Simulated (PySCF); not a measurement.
Ligand exchange on a metal centre used in film growth or etching (Zr Cl-OH). Isolated molecules, 0 K electronic values unless said otherwise. One relaxed conformer stands for each flexible species; it need not be the lowest.

Calculation: B3LYP-D3(BJ)/def2-TZVP // PBE-D3(BJ)/def2-SVP (PySCF). B3LYP has the VWN-RPA correlation part, as in Gaussian. 

```tsv
species	LUMO (eV)	coordination number	charge on the central atom (Mulliken) (e)	HOMO (eV)	mean distance from the central atom to its bonded neighbours (Å)
0 of 4 Cl replaced by OH ([Zr(Cl)4])	-2.98	4	1.32	-9.43	2.334
1 of 4 Cl replaced by OH	-2.28	4	1.47	-9.02	2.238
2 of 4 Cl replaced by OH ([Zr(Cl)2(OH)2])	-1.59	4	1.60	-8.64	2.141
3 of 4 Cl replaced by OH ([Zr(Cl)(OH)3])	-0.54	4	1.71	-8.27	2.041
4 of 4 Cl replaced by OH	-0.29	4	1.82	-8.17	1.939
```
